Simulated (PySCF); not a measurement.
Gas-phase reaction: 3 N + 3 SiHCl + SiHCl3 ⇌ 2 SiCl3NH2 + Si2N

Energies from PySCF (xtb for GFN2), thermal terms from the rigid-rotor harmonic-oscillator model, ideal gas at 1 bar. † marks an energy on the PBE0/def2-TZVP geometry and frequencies; other levels use their own. Open shells (unrestricted): N (multiplicity 4), Si2N (multiplicity 2, electronic degeneracy 4); the rest are closed-shell singlets. GFN2 has no spin-polarisation term. Spin-orbit splitting is ignored; it lowers the true energy and changes the entropy of Si2N. B3LYP is the form with VWN-RPA correlation. SiHCl, SiCl3NH2: computed as isolated molecules; such fragments, hydroxides, amides, oligomers or adducts are transient or little studied in the gas. The harmonic model lacks anharmonicity and excited electronic states, which grow with temperature; levels with a mode under 35 cm⁻¹ are left out. Internal rotation in SiCl3NH2 is treated as a harmonic vibration of one conformer, which makes the entropy rough.

ΔH° and ΔS° at 298 K: B3LYP/def2-TZVP† -1868 kJ, -550 J/K; BLYP/def2-TZVP† -1890 kJ, -550 J/K; GFN2-xTB -2665 kJ, -536 J/K.

Question: With the heat capacities included, give log10 K (1 bar) at 500, 1000, 1200, 1600, 2500 K from B3LYP/def2-TZVP†, BLYP/def2-TZVP†, GFN2-xTB.

Answer: 
```tsv
T (K)	B3LYP/def2-TZVP†	BLYP/def2-TZVP†	GFN2-xTB
500	166.5	168.8	250.4
1000	69.0	70.2	111.3
1200	52.8	53.8	88.2
1600	32.6	33.4	59.3
2500	11.0	11.4	28.3
```
